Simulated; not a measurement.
Starting geometry of a relaxation: Be2(CH3)4, start arrangement: direct bond, ends eclipsed.

```xyz
18

Be     0.0000     0.0000    -0.9600
Be     0.0000     0.0000     0.9600
C      1.4896     0.0000    -1.8200
H      2.3184     0.0000    -1.1121
H      1.5478    -0.8898    -2.4468
H      1.5478     0.8898    -2.4468
C     -1.4896     0.0000    -1.8200
H     -1.2909     0.0000    -2.8917
H     -2.0615    -0.8898    -1.5570
H     -2.0615     0.8898    -1.5570
C      1.4896     0.0000     1.8200
H      1.2909     0.0000     2.8917
H      2.0615    -0.8898     1.5570
H      2.0615     0.8898     1.5570
C     -1.4896     0.0000     1.8200
H     -2.3184     0.0000     1.1121
H     -1.5478    -0.8898     2.4468
H     -1.5478     0.8898     2.4468
```
Charge 0, spin multiplicity 1.

The numbers are results of PBE-D3(BJ)/def2-TZVP, restricted, not measurements.

After 17 energy evaluations the energy has fallen by 263.2 kJ/mol and it ends as a complex of C2H6Be + C2H6Be (closest contact H4···H13 2.8 Å), SMILES [CH3][Be][CH3].[CH3][Be][CH3]. Against the start: No longer counted as bonds: Be1–Be2 (1.92 → 3.94 Å). The end point (C2h): probably a shallow saddle point (36i cm⁻¹, 35i cm⁻¹; another run reaches a lower structure with the same bonds).

Final geometry:
```xyz
18

Be    -0.3446     0.0000    -1.9372
Be     0.3446     0.0000     1.9372
C      1.3194     0.0000    -1.6654
H      1.5918     0.0000    -0.5971
H      1.8049    -0.8844    -2.1114
H      1.8049     0.8844    -2.1114
C     -1.9976     0.0000    -2.2643
H     -2.2017     0.0000    -3.3482
H     -2.5061    -0.8842    -1.8454
H     -2.5061     0.8842    -1.8454
C      1.9976     0.0000     2.2643
H      2.2017     0.0000     3.3482
H      2.5061    -0.8842     1.8454
H      2.5061     0.8842     1.8454
C     -1.3194     0.0000     1.6654
H     -1.5918     0.0000     0.5971
H     -1.8049    -0.8844     2.1114
H     -1.8049     0.8844     2.1114
```

Another start of this set ends 82.4 kJ/mol lower at this level (three-dimensional, 18 bonds (2 Be with 3 neighbours, 2 C with 4 neighbours, 2 C with 5 neighbours); C2v). Distances between the pieces and their soft modes are only loosely converged. Bonds are judged by distance (1.2 times the sum of covalent radii, 1.32 for bridging hydrogen, 1.5 where pieces are held stiffly; atoms across a flat four-ring of two O, N, S or halogen bridges, and doubly bridged s-block atoms, are not joined).
